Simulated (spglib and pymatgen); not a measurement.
Nd₂Ge₅Rh₃ structure problem

Nd2Ge5Rh3: monoclinic, a = 11.7409 Å, b = 12.1650 Å, c = 6.0484 Å, α = 90.00°, β = 119.99°, γ = 90.00°.

Task: Compute d for (3 3 -2) and (-1 3 -1) and their interplanar angle.

Result: d(3 3 -2) = 2.350 Å, d(-1 3 -1) = 2.821 Å, angle between normals 50.8°; both lie in the zone [3 5 12].

Task: Give the spacings of the planes (3 2 -1) and (001) and the angle between them.

Result: d(3 2 -1) = 3.258 Å, d(001) = 5.238 Å, angle between normals 98.1°; both lie in the zone [2 -3 0].

Task: Compute d for (-1 0 2) and (211) and their interplanar angle.

Result: d(-1 0 2) = 2.912 Å, d(211) = 2.894 Å, angle between normals 46.5°; both lie in the zone [-2 5 -1].

Structure: Materials Project mp-1189581, relaxed with DFT. (spglib and pymatgen; tolerance 0.01 Å.)
